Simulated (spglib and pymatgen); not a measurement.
Space group Pnma (No. 62); a = 18.962 Å, b = 4.736 Å, c = 7.508 Å, α = 90.00°, β = 90.00°, γ = 90.00°

```
atom  site  symmetry       x       y       z
----  ----  --------  ------  ------  ------
Pr      4c       .m.  0.1417  0.7500  0.0262
In      4c       .m.  0.1883  0.2500  0.7344
In      4c       .m.  0.0687  0.7500  0.4915
In      4c       .m.  0.1849  0.2500  0.3256
In      4c       .m.  0.0352  0.2500  0.8507
Au      4c       .m.  0.0395  0.2500  0.2426
Au      4c       .m.  0.2810  0.2500  0.0327
```

The cell is strained by -2 % along [010]; perpendicular directions and fractional coordinates are kept.

Task: Which space group has the crystal after this change?

Result: Orthorhombic, point group mmm (order 8, from 8), Pearson symbol oP28. Sites in one of the equivalent settings:

Space group Pnma (No. 62); a = 18.9618 Å, b = 4.6418 Å, c = 7.5079 Å, α = β = γ = 90.00°

```tsv
atom	site	symmetry	x	y	z
Pr	4c	.m.	0.1417	0.7500	0.0262
In	4c	.m.	0.1883	0.2500	0.7344
In	4c	.m.	0.0687	0.7500	0.4915
In	4c	.m.	0.1849	0.2500	0.3256
In	4c	.m.	0.0352	0.2500	0.8507
Au	4c	.m.	0.0395	0.2500	0.2426
Au	4c	.m.	0.2810	0.2500	0.0327
```

Coordinates from mp-607514 of the Materials Project (computed, not measured). By spglib and pymatgen, symprec 0.01 Å.
